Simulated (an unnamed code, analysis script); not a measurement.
# Stoner picture of MnSb, part 2 of 2

Aim: the energy of MnSb as its total moment is fixed at a series of values, and its answer to a field.

unnamed code; PBE, PAW set soft_2.

So far. Step 3 (Denser mesh): The run ends ferromagnetic on the main sites, with smaller opposed moments on others, with a net moment of 6.74 μB a cell, against 6.70 μB on the first mesh. Step 4 (Without spin): The free collinear run lies 2002 meV below it.

The database entry behind the starting cell differs from later determinations by our own check (a about 0.5 % long), so it need not match the best structure at ambient conditions.

### Step 6. Total moment fixed at 0.973 μB

Level of this step: unnamed-code DFT, collinear, total moment fixed by two Fermi levels; PBE, PAW default (unnamed code).

Two Fermi levels, one a spin, hold the total moment exactly, which reaches states that a free run would leave.

Input file input.yaml:

```yaml
crystal:
  lattice:
    - [4.15, 0.0, 0.0]
    - [-2.075, 3.5940054257, 0.0]
    - [0.0, 0.0, 5.78]
  atoms:
    - { symbol: Mn, position: [0.0, 0.0, 0.0], spin: 0.4865 }
    - { symbol: Mn, position: [0.0, 0.0, 0.5], spin: 0.4865 }
    - { symbol: Sb, position: [0.3333333333, 0.6666666667, 0.25] }
    - { symbol: Sb, position: [0.6666666667, 0.3333333333, 0.75] }
magnetization:
  spin_polarized: true
  initial_magnetization: 0.973
  spin_locking: { lock_magnetization: hard }
kpoints:
  mp_grid: { grid: [11, 11, 7] }
hamiltonian:
  xc: pbe
scf:
  occupations: { method: fermi_dirac, width: 0.05 }
  max_iter: 120
  convergence: { dr2_threshold: 1.0e-08 }
basis:
  ecutwfc: 420.0
```

On the command line:

```
$ dft run input.yaml --threads 1 --pin off --max-ram 2560MiB --backend cpu --events-out ev --progress --plain --runs-dir out
```

Numbers of over 12 decimals in the logs are rounded to 6 here.

Log:

```text
[...]
Crystal: 4 atoms, lattice volume = 86.209 Å³
Basis set: ecut = 420 eV, 1657 PW (Γ)
Bands: 37, of which v1, the nominal top of the filled ones, is band 30 counted from 1 (29 counted from 0)
Symmetry: 24 space group operations
[...]
k-points: 64 of 847
[...]
Starting moments: Σ|m| = 0.973 μB on 2 of 4 sites
[...]
SCF iter  15: F=-20764.803299 eV  HF=-20764.803299 eV  |F-HF|=1.16e-10  |Δ(HF+E_count)|=   3.04e-9  Δρ=3.26e-7 (↑3.26e-7 ↓2.50e-7)  dr2=3.49e-10  dr2_m=6.17e-12  M=0.973 μB ∫|m|=1.601 μB  ethr=1.66e-11  ⟨swp⟩=1.6  Hψ=11618  notcnv=0
SCF 1 converged in 15 iterations: F = -20764.803299 eV  dr2 = 3.49e-10
[...]
Symmetry: 12 space group operations
k-points: 94 of 847
[...]
SCF iter   8: F=-20766.357053 eV  HF=-20766.357053 eV  |F-HF|=2.53e-9  |Δ(HF+E_count)|=    0.00e0  Δρ=9.30e-7 (↑9.30e-7 ↓4.70e-7)  dr2=2.72e-9  dr2_m=1.39e-10  M=0.973 μB ∫|m|=7.178 μB  ethr=4.51e-12  ⟨swp⟩=1.1  Hψ=20571  notcnv=0
SCF 2 converged in 8 iterations: F = -20766.357053 eV  dr2 = 2.72e-9
[...]
SCF iter   2: F=-20766.357053 eV  HF=-20766.357053 eV  |F-HF|=7.97e-10  |Δ(HF+E_count)|=  2.80e-10  Δρ=5.56e-7 (↑5.56e-7 ↓5.18e-7)  dr2=9.07e-10  dr2_m=7.95e-11  M=0.973 μB ∫|m|=7.178 μB  ethr=4.53e-12  ⟨swp⟩=2.2  Hψ=13099  notcnv=0
SCF 3 converged in 2 iterations: F = -20766.357053 eV  dr2 = 9.07e-10
Symmetry: 4 space group operations
k-points: 234 of 847
[...]
SCF iter   2: F=-20764.803299 eV  HF=-20764.803299 eV  |F-HF|=1.56e-10  |Δ(HF+E_count)|=  1.89e-10  Δρ=2.70e-7 (↑2.49e-7 ↓2.70e-7)  dr2=1.65e-10  dr2_m=9.35e-13  M=0.973 μB ∫|m|=1.601 μB  ethr=1.00e-12  ⟨swp⟩=1.0  Hψ=64604  notcnv=0
SCF 4 converged in 2 iterations: F = -20764.803299 eV  dr2 = 1.65e-10
SCF converged after 2 iterations
Stability checked in part: among states of this total moment the SCF's own minimisation did not find this state unstable. No probe was made; neither looks for a lower state of another moment (fixed_total_moment; see scf.lower_state_search)
Magnetization: 0.9730 μB (30.4865 up, 29.5135 down)
Absolute magnetization: 7.1823 μB (∫|ρ↑−ρ↓|, with the PAW one-centre terms)
[...]
Per-site moments (μB) at R_I (Å): [(3.657845, 1.154179), (-2.935731, 1.154179), (0.046784, 1.154179), (0.046784, 1.154179)]
Free energy (F): -20766.357053 eV
[...]
Internal energy: -20766.328860 eV  (E = F + TS)
E sigma→0 (E₀):  -20766.342956 eV
Entropy (-TS):   -0.028193 eV (-7.048 meV/atom)
Fermi energy:    12.061811 (↑ 12.211475, ↓ 11.912147) eV
[...]
--- Band table (eV; the first three rows and the last of 188) ---
  k-point 0 ↑: bands = [... 26 lower, 11.1017, 11.1017, 12.5169, 12.5169, 12.6710, 12.6710, 13.3950, 14.5260, ... 3 higher]
  k-point 1 ↑: bands = [... 26 lower, 10.9236, 10.9236, 12.5130, 12.5130, 12.8835, 12.8835, 13.1965, 13.9881, ... 3 higher]
  k-point 2 ↑: bands = [... 26 lower, 10.5984, 10.5984, 12.4915, 12.4915, 12.5243, 13.2146, 13.3193, 13.3193, ... 3 higher]
  k-point 93 ↓: bands = [... 26 lower, 9.8854, 10.1540, 10.2130, 12.1340, 12.2536, 12.5009, 13.1428, 13.1824, ... 3 higher]
```

Wall time 5.8 min (1 thread of Arm Neoverse V2, shared host); peak memory 1.7 GiB.

The energy is -1712 meV from the state without spin, and the largest site carries 3.66 μB, while atom no. 2 (Mn) stands against the total with -2.9 μB.

### Step 7. Total moment fixed at 1.946 μB

input.yaml, the sections that differ from step 6:

```yaml
crystal:
  lattice:
    - [4.15, 0.0, 0.0]
    - [-2.075, 3.5940054257, 0.0]
    - [0.0, 0.0, 5.78]
  atoms:
    - { symbol: Mn, position: [0.0, 0.0, 0.0], spin: 0.973 }
    - { symbol: Mn, position: [0.0, 0.0, 0.5], spin: 0.973 }
    - { symbol: Sb, position: [0.3333333333, 0.6666666667, 0.25] }
    - { symbol: Sb, position: [0.6666666667, 0.3333333333, 0.75] }
magnetization:
  spin_polarized: true
  initial_magnetization: 1.946
  spin_locking: { lock_magnetization: hard }
# kpoints, hamiltonian, scf, basis: as in step 6
```

Log:

```text
[...]
Crystal: 4 atoms, lattice volume = 86.209 Å³
Basis set: ecut = 420 eV, 1657 PW (Γ)
Bands: 38, of which v1, the nominal top of the filled ones, is band 30 counted from 1 (29 counted from 0)
Symmetry: 24 space group operations
[...]
k-points: 64 of 847
[...]
Starting moments: Σ|m| = 1.946 μB on 2 of 4 sites
[...]
k-point 0 ↑: bands = [... 26 lower, 10.9122, 10.9122, 12.3757, 12.3757, 12.4902, 12.4902, 13.1408, 14.5173, ... 4 higher]
  k-point 1 ↑: bands = [... 26 lower, 10.7503, 10.7503, 12.2946, 12.2946, 12.7683, 12.7683, 12.9679, 13.9581, ... 4 higher]
  k-point 2 ↑: bands = [... 26 lower, 10.4451, 10.4451, 12.2449, 12.2449, 12.4145, 13.0815, 13.2276, 13.2276, ... 4 higher]
  k-point 93 ↓: bands = [... 26 lower, 10.3109, 10.5003, 10.5498, 12.2375, 12.3390, 12.4221, 13.0622, 13.1057, ... 4 higher]
[key lines of the parts left out:]
SCF converged after 2 iterations
Magnetization: 1.9460 μB (30.9730 up, 29.0270 down)
Free energy (F): -20766.146946 eV
Fermi energy:    12.085596 (↑ 12.327068, ↓ 11.844124) eV
```

Elapsed: 6.3 min, on 1 thread; peak memory 1.8 GiB.

The energy is -1502 meV from the state without spin, and the largest site carries 3.76 μB, while atom no. 2 (Mn) stands against the total with -2.1 μB.

### Step 8. Total moment fixed at 4.865 μB

input.yaml, the sections that differ from step 7:

```yaml
crystal:
  lattice:
    - [4.15, 0.0, 0.0]
    - [-2.075, 3.5940054257, 0.0]
    - [0.0, 0.0, 5.78]
  atoms:
    - { symbol: Mn, position: [0.0, 0.0, 0.0], spin: 2.4325 }
    - { symbol: Mn, position: [0.0, 0.0, 0.5], spin: 2.4325 }
    - { symbol: Sb, position: [0.3333333333, 0.6666666667, 0.25] }
    - { symbol: Sb, position: [0.6666666667, 0.3333333333, 0.75] }
magnetization:
  spin_polarized: true
  initial_magnetization: 4.865
  spin_locking: { lock_magnetization: hard }
# kpoints, hamiltonian, scf, basis: as in step 7
```

Log:

```text
[...]
Crystal: 4 atoms, lattice volume = 86.209 Å³
Basis set: ecut = 420 eV, 1657 PW (Γ)
Bands: 39, of which v1, the nominal top of the filled ones, is band 30 counted from 1 (29 counted from 0)
Symmetry: 24 space group operations
[...]
k-points: 64 of 847
[...]
Starting moments: Σ|m| = 4.865 μB on 2 of 4 sites
[...]
Absolute magnetization: 6.1658 μB (∫|ρ↑−ρ↓|, with the PAW one-centre terms)
[...]
Per-site moments (μB) at R_I (Å): [(2.677326, 1.154179), (2.677326, 1.154179), (-0.173383, 1.154179), (-0.173383, 1.154179)]
Free energy (F): -20766.210094 eV
[...]
Internal energy: -20766.168751 eV  (E = F + TS)
E sigma→0 (E₀):  -20766.189423 eV
Entropy (-TS):   -0.041343 eV (-10.336 meV/atom)
Fermi energy:    11.971725 (↑ 11.610972, ↓ 12.332478) eV
[...]
[key lines of the parts left out:]
SCF converged after 13 iterations
Magnetization: 4.8650 μB (32.4325 up, 27.5675 down)
```

Elapsed: 30 s, on 1 thread; peak memory 0.56 GiB.

The energy is -1565 meV from the state without spin, and the largest site carries 2.68 μB, while atom no. 3 (Sb) stands against the total with -0.17 μB.

### Step 9. Total moment fixed at 8.758 μB

input.yaml, the sections that differ from step 8:

```yaml
crystal:
  lattice:
    - [4.15, 0.0, 0.0]
    - [-2.075, 3.5940054257, 0.0]
    - [0.0, 0.0, 5.78]
  atoms:
    - { symbol: Mn, position: [0.0, 0.0, 0.0], spin: 4.379 }
    - { symbol: Mn, position: [0.0, 0.0, 0.5], spin: 4.379 }
    - { symbol: Sb, position: [0.3333333333, 0.6666666667, 0.25] }
    - { symbol: Sb, position: [0.6666666667, 0.3333333333, 0.75] }
magnetization:
  spin_polarized: true
  initial_magnetization: 8.758
  spin_locking: { lock_magnetization: hard }
# kpoints, hamiltonian, scf, basis: as in step 8
```

Log:

```text
[...]
Crystal: 4 atoms, lattice volume = 86.209 Å³
Basis set: ecut = 420 eV, 1657 PW (Γ)
Bands: 42, of which v1, the nominal top of the filled ones, is band 30 counted from 1 (29 counted from 0)
Symmetry: 24 space group operations
[...]
k-points: 64 of 847
[...]
Starting moments: Σ|m| = 8.758 μB on 2 of 4 sites
[...]
Absolute magnetization: 8.7672 μB (∫|ρ↑−ρ↓|, with the PAW one-centre terms)
[...]
Per-site moments (μB) at R_I (Å): [(3.991789, 1.154179), (3.991789, 1.154179), (0.053267, 1.154179), (0.053267, 1.154179)]
Free energy (F): -20765.731532 eV
[...]
Internal energy: -20765.710018 eV  (E = F + TS)
E sigma→0 (E₀):  -20765.720775 eV
Entropy (-TS):   -0.021514 eV (-5.378 meV/atom)
Fermi energy:    11.968942 (↑ 12.882794, ↓ 11.055091) eV
[...]
[key lines of the parts left out:]
SCF converged after 12 iterations
Magnetization: 8.7580 μB (34.3790 up, 25.6210 down)
```

The job ended after 29 s (1 thread; peak memory 0.57 GiB).

The energy is -1086 meV from the state without spin, and the largest site carries 3.99 μB.

The other 5 runs of this kind were made alike; their results stand in the table below.

### Step 10. No field, tight threshold

A field gives a second route to the same curve. A thousand tesla shift each spin by 58 meV, and the threshold is tightened so that small induced moments are resolved.

Input file input.yaml:

```yaml
crystal:
  lattice:
    - [4.15, 0.0, 0.0]
    - [-2.075, 3.5940054257, 0.0]
    - [0.0, 0.0, 5.78]
  atoms:
    - { symbol: Mn, position: [0.0, 0.0, 0.0], spin: 3.45 }
    - { symbol: Mn, position: [0.0, 0.0, 0.5], spin: 3.45 }
    - { symbol: Sb, position: [0.3333333333, 0.6666666667, 0.25] }
    - { symbol: Sb, position: [0.6666666667, 0.3333333333, 0.75] }
magnetization:
  spin_polarized: true
kpoints:
  mp_grid: { grid: [11, 11, 7] }
hamiltonian:
  xc: pbe
scf:
  occupations: { method: fermi_dirac, width: 0.05 }
  max_iter: 120
  convergence: { dr2_threshold: 1.0e-10 }
basis:
  ecutwfc: 420.0
```

Log:

```text
[...]
Crystal: 4 atoms, lattice volume = 86.209 Å³
Basis set: ecut = 420 eV, 1657 PW (Γ)
Bands: 41, of which v1, the nominal top of the filled ones, is band 30 counted from 1 (29 counted from 0)
Symmetry: 24 space group operations
[...]
k-points: 64 of 847
[...]
Starting moments: Σ|m| = 6.9 μB on 2 of 4 sites
[...]
SCF iter  16: F=-20766.647056 eV  HF=-20766.647056 eV  |F-HF|=7.28e-12  |Δ(HF+E_count)|=  3.64e-12  Δρ=3.70e-8 (↑1.11e-8 ↓3.70e-8)  dr2=2.05e-12  dr2_m=1.60e-13  M=6.737 μB ∫|m|=7.597 μB  ethr=1.00e-12  ⟨swp⟩=1.3  Hψ=11052  notcnv=0
SCF 1 converged in 16 iterations: F = -20766.647056 eV  dr2 = 2.05e-12
[...]
SCF converged after 16 iterations
Magnetization: 6.7366 μB (33.3683 up, 26.6317 down)
Absolute magnetization: 7.6047 μB (∫|ρ↑−ρ↓|, with the PAW one-centre terms)
[...]
Per-site moments (μB) at R_I (Å): [(3.445011, 1.154179), (3.445011, 1.154179), (-0.123656, 1.154179), (-0.123656, 1.154179)]
Free energy (F): -20766.647056 eV
[...]
Internal energy: -20766.629228 eV  (E = F + TS)
E sigma→0 (E₀):  -20766.638142 eV
Entropy (-TS):   -0.017827 eV (-4.457 meV/atom)
Fermi energy:    12.068948 eV
[...]
```

Wall time 35 s (1 thread); peak memory 0.58 GiB.

The net moment is 6.74 μB a cell.

### Step 11. Field of 1500 T

input.yaml: that of step 10 with these lines changed.

```diff
@@ -12,2 +12,3 @@
   spin_polarized: true
+  magnetic_field: 1500.0
 kpoints:
```

Log:

```text
[...]
Crystal: 4 atoms, lattice volume = 86.209 Å³
Basis set: ecut = 420 eV, 1657 PW (Γ)
Bands: 41, of which v1, the nominal top of the filled ones, is band 30 counted from 1 (29 counted from 0)
Symmetry: 24 space group operations
[...]
k-points: 64 of 847
[...]
Starting moments: Σ|m| = 6.9 μB on 2 of 4 sites
[...]
Absolute magnetization: 7.7126 μB (∫|ρ↑−ρ↓|, with the PAW one-centre terms)
[...]
Per-site moments (μB) at R_I (Å): [(3.512320, 1.154179), (3.512320, 1.154179), (-0.111514, 1.154179), (-0.111514, 1.154179)]
Free energy (F): -20767.241312 eV
[...]
Internal energy: -20767.226306 eV  (E = F + TS)
E sigma→0 (E₀):  -20767.233809 eV
Entropy (-TS):   -0.015006 eV (-3.752 meV/atom)
Fermi energy:    12.075844 eV
[...]
[key lines of the parts left out:]
SCF converged after 15 iterations
Magnetization: 6.9389 μB (33.4694 up, 26.5306 down)
```

Run time: 29 s. Hardware: 1 thread; peak memory 0.56 GiB.

The net moment is 6.94 μB a cell.

2 more runs differ from these in the same keys alone and are tabled below.

### Step 12. The curves

Energy less the state without spin against total moment:

```tsv
total moment (μB/cell)	energy less the state without spin (meV/cell)
0.00	0
0.97	-1712
1.95	-1502
2.92	-1170
3.89	-1186
4.87	-1565
5.84	-1874
6.81	-2001
7.79	-1771
8.76	-1086
```

The field that holds a moment is half the difference of the two Fermi levels over μB.

Table of field that holds the moment by total moment:

```tsv
total moment (μB/cell)	field that holds the moment (T)
0.97	2586
1.95	4172
2.92	6788
3.89	-7162
4.87	-6232
5.84	-4420
6.81	483
7.79	7880
8.76	15788
```

Site moments:

```tsv
total (μB)	Mn no. 1 (μB)	Mn no. 2 (μB)	Sb no. 3 (μB)	Sb no. 4 (μB)
0.973	3.658	-2.936	0.0468	0.0468
1.946	3.757	-2.113	0.0416	0.0416
2.919	-0.9806	3.726	-0.0016	-0.0016
3.892	2.21	2.21	-0.1684	-0.1684
4.865	2.677	2.677	-0.1734	-0.1734
5.838	3.119	3.119	-0.1656	-0.1656
6.811	3.47	3.47	-0.1194	-0.1194
7.785	3.76	3.76	-0.0458	-0.0458
8.758	3.992	3.992	0.0533	0.0533
```

The total moment by field:

```tsv
field (T)	total moment (μB/cell)
0	6.74
300	6.78
600	6.83
1500	6.94
```

The curve does not join the state without spin smoothly (the slope dE/dM at the first moment does not lead to it, since local moments or a jump lie between), so that state is only the zero of energy, and no Stoner or Landau analysis is made.

### Step 13. Summary of results

* state of the free run: ferromagnetic
* net moment of the free run: 6.74 μB
* energy of the free run from the state without spin: -2002 meV a cell
* lowest of the fixed moments tried: M = 6.811 μB, -2001 meV
* dM/dB between 0 and 300 T: 0.158 μB a cell per 1000 T

In words: At this level the system is magnetic: the free run keeps 3.45 μB on the largest site. No other order was typed. The free run, at 6.74 μB, lies 2002 meV under the state without spin and so below every fixed moment tried: the minimum falls between two of them. Among the fixed moments, E(M) falls 2001 meV below the state without spin and is lowest near 6.811 μB on this grid. The field acts on spins alone. The 13 fixed-moment and field runs took 25 min of wall time, added up. Energies are free energies at a smearing of 0.05 eV, and with partly filled levels differences shift, at times strongly, as the smearing goes to zero.

[Logs and program files are shortened in this print: banners, set-up blocks, solver, clock and traceback lines can be left out without a mark of their own.]

[Logs are printed without paths, hosts, clocks, repeated set-up lines and the standing remarks that a program may print on its own settings, such as how far it seeks lower states.]

[Hosts, paths, dates, database ids (printed as entryN), source tags and the programs' standing remarks are cut or masked in the printed files.]
